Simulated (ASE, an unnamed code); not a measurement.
A thermal frame of MgSe (rock salt), cell Mg32Se32, started from the crystal [in the CHGNet run: it stayed crystalline; mean temperature 766 K (target 780 K); density 3.90 g/cm³, volume +8 % from the start crystal's], from MD with the machine-learned potential CHGNet 0.3.0 in ASE at 780 K. Level of theory: PBE, large-core Se (plane waves, PAW; the unnamed code).

```
Property                                           Value
-----------------  -------------------------------------
plane-wave cutoff                                 420 eV
k-points                                          Γ only
Fermi-Dirac width                               0.067 eV
spin               not polarised; no spin-orbit coupling
```

A check of the k-sampling: on the last frame of the same run a denser mesh moved the PBE, large-core Se forces by 0.035 eV/Å rms, the static pressure by -0.27 GPa and the free energy by -24 meV/atom. Warnings of the run: datasets by core. CHGNet's forces on these frames are only 0.84 times the DFT ones, so the atoms are displaced more than DFT's own dynamics would at this temperature.

```xyz
64
Lattice="11.2012 0.0000 0.0000 0.0000 11.2012 0.0000 0.0000 0.0000 11.2012" Properties=species:S:1:pos:R:3 pbc="T T T"
Mg    -0.4073    -0.0922     0.0844
Se     2.7645    -0.2924     0.4495
Mg    -0.0271     2.3212     3.1529
Se     2.7174     2.9351     3.3213
Mg     2.6807    -0.2388     3.0838
Se     0.0320    -0.0741     3.0383
Mg     3.0317     2.7418     0.3005
Se    -0.0062     2.4868     0.4267
Mg    -0.1606    -0.0346     5.7187
Se     2.7194     0.1366     5.8564
Mg    -0.1983     3.0096     8.3501
Se     2.4340     3.0623     8.6243
Mg     2.5867     0.3098     9.1178
Se     0.1571    -0.0279     8.7865
Mg     2.6573     3.0985     5.8136
Se    -0.0732     2.4480     5.7090
Mg     0.0192     5.6383     0.2612
Se     3.0601     5.5224     0.1858
Mg     0.0821     8.4875     3.0926
Se     2.9097     8.3134     3.2305
Mg     2.9558     5.7086     3.0091
Se     0.2467     5.5898     3.1099
Mg     2.6928     8.2340     0.2832
Se    -0.0176     8.3994     0.1655
Mg    -0.4653     5.6543     5.9681
Se     2.5866     5.7687     5.8665
Mg    -0.2424     8.3370     8.7126
Se     2.5120     8.3664     8.9275
Mg     2.4472     5.6240     8.5452
Se    -0.2970     5.5872     8.8888
Mg     2.9297     8.4774     6.3209
Se    -0.0863     8.3745     5.7972
Mg     5.1787     0.1692     0.5028
Se     8.1958     0.1552     0.6815
Mg     5.1969     2.5583     3.2405
Se     8.2870     2.8927     3.1956
Mg     8.4497    -0.2366     3.1310
Se     5.3541     0.0006     3.3806
Mg     8.4415     2.7414     0.2278
Se     5.4299     2.8126     0.4112
Mg     5.4013     0.1687     5.7377
Se     8.3135    -0.2381     5.7466
Mg     5.3746     2.6482     8.7683
Se     8.2151     2.8812     8.5230
Mg     8.2579    -0.0570     8.3383
Se     5.2965    -0.1269     8.3505
Mg     8.3607     2.6026     5.5737
Se     5.5050     2.9854     6.0275
Mg     5.6655     6.0614     0.3974
Se     8.4693     5.4378     0.3759
Mg     5.2905     8.4053     3.5503
Se     8.3201     8.4333     3.0498
Mg     7.9020     5.7483     3.3079
Se     5.3437     5.5952     3.0768
Mg     8.4104     8.5253     0.3753
Se     5.7067     8.4617     0.7735
Mg     5.2370     5.7379     6.0130
Se     8.1816     5.6073     5.8944
Mg     5.6998     8.6233     9.1080
Se     8.3142     8.6050     9.0086
Mg     8.1996     6.0258     8.7840
Se     5.6442     5.8683     8.7699
Mg     8.2929     8.3568     5.9547
Se     5.6290     8.5867     6.3136
```

Problem. Give the forces on atoms 2, 3, 9, 11, 14, 19, 22, 33, 36, 37, 41, 45, 49, 51, 52, 57 (eV/Å), the static pressure (no kinetic part), the Kohn-Sham gap at the supercell's Γ point.

Solution. 
```csv
atom,Fx Fy Fz
Se2,-0.312 0.686 -0.229
Mg3,-0.092 2.006 -0.841
Mg9,0.637 -0.938 0.502
Mg11,-0.424 -0.860 0.474
Se14,-1.468 0.069 -0.737
Mg19,-0.232 -1.074 0.063
Se22,-0.387 0.495 -0.267
Mg33,1.419 -0.283 0.244
Se36,-0.226 0.014 -1.017
Mg37,-0.240 0.556 0.154
Mg41,-0.322 0.129 1.411
Mg45,-0.047 0.972 0.347
Mg49,0.094 -1.169 -0.447
Mg51,1.392 0.125 -0.136
Se52,0.144 -0.696 0.398
Mg57,0.403 -0.131 0.249
```
- static pressure (no kinetic part) = 0.32 GPa
- Kohn-Sham gap at the supercell's Γ point = 1.43 eV
